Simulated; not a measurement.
A run for the program: R-PBE/def2-TZVPP on C2H7AlO (SMILES [CH3][Al]([CH3])[OH]).

Input for the program:
```yaml
crystal:
  periodic: [false, false, false]
  atoms:
    - {symbol: C, position_ang: [-1.78774643, -0.10634986, -0.25460949]}
    - {symbol: Al, position_ang: [0.06313087, 0.28011915, 0.23728696]}
    - {symbol: C, position_ang: [1.60360133, -0.71553479, -0.43548843]}
    - {symbol: O, position_ang: [0.34607762, 1.54021918, 1.29597633]}
    - {symbol: H, position_ang: [-1.87237347, -0.92133201, -0.97676009]}
    - {symbol: H, position_ang: [-2.37560849, -0.37990274, 0.62690449]}
    - {symbol: H, position_ang: [-2.27102927, 0.77546143, -0.68553846]}
    - {symbol: H, position_ang: [1.31877613, -1.55656402, -1.07143198]}
    - {symbol: H, position_ang: [2.20888872, -1.10605653, 0.38774994]}
    - {symbol: H, position_ang: [2.26142068, -0.06487672, -1.01997093]}
    - {symbol: H, position_ang: [0.50486232, 2.25481691, 1.89588166]}
basis:
  gaussian:
    orbitals: def2-TZVPP
hamiltonian:
  xc: {name: PBE}
scf: {lower_state_search: off}
```

### Question
Predict the final total energy.

### Answer
-397.8833 hartree.
